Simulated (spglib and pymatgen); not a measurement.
**NaTb(Pd$_{3}$O$_{4}$)$_{2}$: one structure**

The cell below is in an arbitrary setting: basis, origin, orientation and order of atoms are not standard.

```xyz
16
Lattice="0.0000 5.8351 5.8351 -5.8351 0.0000 5.8351 5.8351 5.8351 5.8351" Properties=species:S:1:pos:R:3 pbc="T T T"
Na    -1.0935     7.3229    11.4376
O      0.4176     2.9988     4.0914
O     -2.6046     5.8118     9.9265
O      3.2306     5.8118     7.1135
O      3.2306     8.8339     9.9265
O     -2.6046     2.9988     7.1135
O      0.4176     5.8118     7.1135
O      0.4176     5.8118     9.9265
O      0.4176     8.8339    12.9486
Pd     3.2910    10.2404    11.4376
Pd     0.3571     4.4053     5.6024
Pd    -1.0935     8.7735    14.3551
Pd    -1.0935     5.8722     8.5200
Pd    -4.0111     7.3229    12.8882
Pd     1.8241     7.3229     9.9869
Tb    -4.0111     4.4053     8.5200
```

**Question.** Find the space group, the conventional cell and the occupied Wyckoff positions.

**Answer.** Cubic, point group m-3, Pearson symbol cP16; the primitive cell holds 16 atoms. Sites, in one of the equivalent choices of origin:

Space group Pm-3 (No. 200); a = b = c = 5.8351 Å, α = β = γ = 90.00°

```
atom  site  symmetry       x       y       z
----  ----  --------  ------  ------  ------
Na      1b      m-3.  0.5000  0.5000  0.5000
Tb      1a      m-3.  0.0000  0.0000  0.0000
Pd      6f     mm2..  0.0000  0.5000  0.2514
O       8i       .3.  0.2410  0.2410  0.2410
```

Coordinates from mp-1209956 of the Materials Project (computed, not measured). By spglib and pymatgen, symprec 0.01 Å.
